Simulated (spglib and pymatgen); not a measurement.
Space group Fm-3m (No. 225); a = b = c = 8.6645 Å, α = β = γ = 90.00°

```csv
atom,site,symmetry,x,y,z
Cs,8c,-43m,0.2500,0.2500,0.2500
Na,4b,m-3m,0.5000,0.5000,0.5000
Fe,4a,m-3m,0.0000,0.0000,0.0000
F,24e,4m.m,0.0000,0.0000,0.2257
```

Q: Generate every atomic position in the conventional cell.

A: 40 atoms, in fractional coordinates:

```json
[
 {"atom": "Cs", "x": "0.2500", "y": "0.2500", "z": "0.2500"},
 {"atom": "Cs", "x": "0.2500", "y": "0.2500", "z": "0.7500"},
 {"atom": "Cs", "x": "0.2500", "y": "0.7500", "z": "0.2500"},
 {"atom": "Cs", "x": "0.2500", "y": "0.7500", "z": "0.7500"},
 {"atom": "Cs", "x": "0.7500", "y": "0.2500", "z": "0.2500"},
 {"atom": "Cs", "x": "0.7500", "y": "0.2500", "z": "0.7500"},
 {"atom": "Cs", "x": "0.7500", "y": "0.7500", "z": "0.2500"},
 {"atom": "Cs", "x": "0.7500", "y": "0.7500", "z": "0.7500"},
 {"atom": "Na", "x": "0.0000", "y": "0.0000", "z": "0.5000"},
 {"atom": "Na", "x": "0.0000", "y": "0.5000", "z": "0.0000"},
 {"atom": "Na", "x": "0.5000", "y": "0.0000", "z": "0.0000"},
 {"atom": "Na", "x": "0.5000", "y": "0.5000", "z": "0.5000"},
 {"atom": "Fe", "x": "0.0000", "y": "0.0000", "z": "0.0000"},
 {"atom": "Fe", "x": "0.0000", "y": "0.5000", "z": "0.5000"},
 {"atom": "Fe", "x": "0.5000", "y": "0.0000", "z": "0.5000"},
 {"atom": "Fe", "x": "0.5000", "y": "0.5000", "z": "0.0000"},
 {"atom": "F", "x": "0.0000", "y": "0.0000", "z": "0.2257"},
 {"atom": "F", "x": "0.0000", "y": "0.0000", "z": "0.7743"},
 {"atom": "F", "x": "0.0000", "y": "0.2257", "z": "0.0000"},
 {"atom": "F", "x": "0.0000", "y": "0.2743", "z": "0.5000"},
 {"atom": "F", "x": "0.0000", "y": "0.5000", "z": "0.2743"},
 {"atom": "F", "x": "0.0000", "y": "0.5000", "z": "0.7257"},
 {"atom": "F", "x": "0.0000", "y": "0.7257", "z": "0.5000"},
 {"atom": "F", "x": "0.0000", "y": "0.7743", "z": "0.0000"},
 {"atom": "F", "x": "0.2257", "y": "0.0000", "z": "0.0000"},
 {"atom": "F", "x": "0.2257", "y": "0.5000", "z": "0.5000"},
 {"atom": "F", "x": "0.2743", "y": "0.0000", "z": "0.5000"},
 {"atom": "F", "x": "0.2743", "y": "0.5000", "z": "0.0000"},
 {"atom": "F", "x": "0.5000", "y": "0.0000", "z": "0.2743"},
 {"atom": "F", "x": "0.5000", "y": "0.0000", "z": "0.7257"},
 {"atom": "F", "x": "0.5000", "y": "0.2257", "z": "0.5000"},
 {"atom": "F", "x": "0.5000", "y": "0.2743", "z": "0.0000"},
 {"atom": "F", "x": "0.5000", "y": "0.5000", "z": "0.2257"},
 {"atom": "F", "x": "0.5000", "y": "0.5000", "z": "0.7743"},
 {"atom": "F", "x": "0.5000", "y": "0.7257", "z": "0.0000"},
 {"atom": "F", "x": "0.5000", "y": "0.7743", "z": "0.5000"},
 {"atom": "F", "x": "0.7257", "y": "0.0000", "z": "0.5000"},
 {"atom": "F", "x": "0.7257", "y": "0.5000", "z": "0.0000"},
 {"atom": "F", "x": "0.7743", "y": "0.0000", "z": "0.0000"},
 {"atom": "F", "x": "0.7743", "y": "0.5000", "z": "0.5000"}
]
```

Structure: Materials Project mp-556320, relaxed with DFT. Analysis: spglib and pymatgen, 0.01 Å.
